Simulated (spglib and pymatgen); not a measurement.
Tm$_{2}$Pd$_{2}$Pb: a form to analyse

```
CELL_PARAMETERS angstrom
      7.76523     0.00000     0.00000
      0.00000     7.76523     0.00000
      0.00000     0.00000     3.57228
ATOMIC_POSITIONS crystal
  Tm 0.32985 0.82985 0.50000
  Tm 0.67015 0.17015 0.50000
  Tm 0.17015 0.32985 0.50000
  Tm 0.82985 0.67015 0.50000
  Pd 0.87407 0.37407 0.00000
  Pd 0.12593 0.62593 0.00000
  Pd 0.62593 0.87407 0.00000
  Pd 0.37407 0.12593 0.00000
  Pb 0.50000 0.50000 0.00000
  Pb 0.00000 0.00000 0.00000
```

Question: Compute the reciprocal basis b1, b2, b3 (a_i·b_j = 2π δ_ij).

Answer: rows in 1/Å:
```
0.8091  0.0000  0.0000
0.0000  0.8091  0.0000
0.0000  0.0000  1.7589
```

Zone volume 1.152 Å⁻³.

Question: How many irreducible k-points remain of a Γ-centred 6×6×12 mesh, with time reversal?

Answer: 70 of 432.

The structure is the DFT-relaxed one (GGA, GGA+U or r2SCAN) of Materials Project entry mp-581968. (spglib and pymatgen; tolerance 0.01 Å.)
